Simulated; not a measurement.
Potential energy curve for SiC, triplet.

Method: the program with SC NEVPT2 on CASSCF(8,8)/cc-pVTZ, frozen core.

The batch members p0 to p22 hold the bond at 1.26, 1.36, 1.45, 1.55, 1.61, 1.68, 1.71, 1.75, 1.83, 1.89, 1.98, 2.13, 2.30, 2.58, 2.84, 3.06, 3.42, 3.77, 4.18, 4.55, 5.09, 6.05, 6.95 Å.

Input:

Input for the program:
```yaml
# input.yaml
basis:
  gaussian: { orbitals: cc-pvtz }
correlation:
  method: sc_nevpt2
  electrons: outside_noble_gas
  active_space:
    shells:
      - { l: s, shell: 3, species: Si }
      - { l: p, shell: 3, species: Si }
      - { l: s, shell: 2, species: C }
      - { l: p, shell: 2, species: C }
    window: { electrons: 8, orbitals: 8 }
scf:
  omitted_lower_state_checks: [cluster_reference, increment]
batch:
  members: [p0.yaml, p1.yaml, p2.yaml, p3.yaml, p4.yaml, p5.yaml, p6.yaml, p7.yaml, p8.yaml, p9.yaml, p10.yaml, p11.yaml, p12.yaml, p13.yaml, p14.yaml, p15.yaml, p16.yaml, p17.yaml, p18.yaml, p19.yaml, p20.yaml, p21.yaml, p22.yaml]

# p11.yaml, one of the 23 members of this batch
crystal:
  periodic: [false, false, false]
  atoms:
    - { symbol: Si, position_ang: [0.0, 0.0, 0.0] }
    - { symbol: C, position_ang: [0.0, 0.0, 2.13] }
total_charge: 0
magnetization:
  spin_polarized: false
  initial_magnetization: 2
```

Lines of the output on each member:

```
Member 0: Total energy: -8885.95354501 eV, -326.5527696634 hartree
Member 0: Checks for a lower state left out: starts, cluster_reference, orbital_swaps, neighbouring_geometries, increment
Member 1: Total energy: -8889.67454483 eV, -326.6895138845 hartree
Member 1: Checks for a lower state left out: starts, cluster_reference, orbital_swaps, neighbouring_geometries, increment
Member 3: Total energy: -8892.94440337 eV, -326.8096789696 hartree
Member 3: Checks for a lower state left out: starts, cluster_reference, orbital_swaps, neighbouring_geometries, increment
Member 2: Total energy: -8891.69106516 eV, -326.7636196400 hartree
Member 2: Checks for a lower state left out: starts, cluster_reference, orbital_swaps, neighbouring_geometries, increment
Member 4: Total energy: -8893.34996553 eV, -326.8245831041 hartree
Member 4: Checks for a lower state left out: starts, cluster_reference, orbital_swaps, neighbouring_geometries, increment
Member 5: Total energy: -8893.59191977 eV, -326.8334747584 hartree
Member 5: Checks for a lower state left out: starts, cluster_reference, orbital_swaps, neighbouring_geometries, increment
Member 6: Total energy: -8893.63477207 eV, -326.8350495514 hartree
Member 6: Checks for a lower state left out: starts, cluster_reference, orbital_swaps, neighbouring_geometries, increment
Member 7: Total energy: -8893.64940014 eV, -326.8355871230 hartree
Member 7: Checks for a lower state left out: starts, cluster_reference, orbital_swaps, neighbouring_geometries, increment
Member 8: Total energy: -8893.56086651 eV, -326.8323335723 hartree
Member 8: Checks for a lower state left out: starts, cluster_reference, orbital_swaps, neighbouring_geometries, increment
Member 9: Total energy: -8893.41930716 eV, -326.8271313618 hartree
Member 9: Checks for a lower state left out: starts, cluster_reference, orbital_swaps, neighbouring_geometries, increment
Member 10: Total energy: -8893.13087305 eV, -326.8165316039 hartree
Member 10: Checks for a lower state left out: starts, cluster_reference, orbital_swaps, neighbouring_geometries, increment
Member 11: Total energy: -8892.55022871 eV, -326.7951933181 hartree
Member 11: Checks for a lower state left out: starts, cluster_reference, orbital_swaps, neighbouring_geometries, increment
Member 12: Total energy: -8891.86808406 eV, -326.7701249645 hartree
Member 12: Checks for a lower state left out: starts, cluster_reference, orbital_swaps, neighbouring_geometries, increment
Member 13: Total energy: -8891.01120593 eV, -326.7386352739 hartree
Member 13: Checks for a lower state left out: starts, cluster_reference, orbital_swaps, neighbouring_geometries, increment
Member 14: Total energy: -8890.33048844 eV, -326.7136193677 hartree
Member 14: Checks for a lower state left out: starts, cluster_reference, orbital_swaps, neighbouring_geometries, increment
Member 15: Total energy: -8889.92966338 eV, -326.6988893183 hartree
Member 15: Checks for a lower state left out: starts, cluster_reference, orbital_swaps, neighbouring_geometries, increment
Member 16: Total energy: -8889.46267858 eV, -326.6817279436 hartree
Member 16: Checks for a lower state left out: starts, cluster_reference, orbital_swaps, increment
Member 17: Total energy: -8889.42756987 eV, -326.6804377224 hartree
Member 17: Checks for a lower state left out: starts, cluster_reference, orbital_swaps, increment
Member 18: Total energy: -8889.40966702 eV, -326.6797798045 hartree
Member 18: Checks for a lower state left out: starts, cluster_reference, orbital_swaps, increment
Member 19: Total energy: -8889.40110851 eV, -326.6794652853 hartree
Member 19: Checks for a lower state left out: starts, cluster_reference, orbital_swaps, increment
Member 21: Total energy: -8889.39182200 eV, -326.6791240124 hartree
Member 21: Checks for a lower state left out: starts, cluster_reference, orbital_swaps, increment
Member 20: Total energy: -8889.39518904 eV, -326.6792477486 hartree
Member 20: Checks for a lower state left out: starts, cluster_reference, orbital_swaps, increment
Member 22: Total energy: -8889.39040611 eV, -326.6790719794 hartree
Member 22: Checks for a lower state left out: starts, cluster_reference, orbital_swaps, increment
```
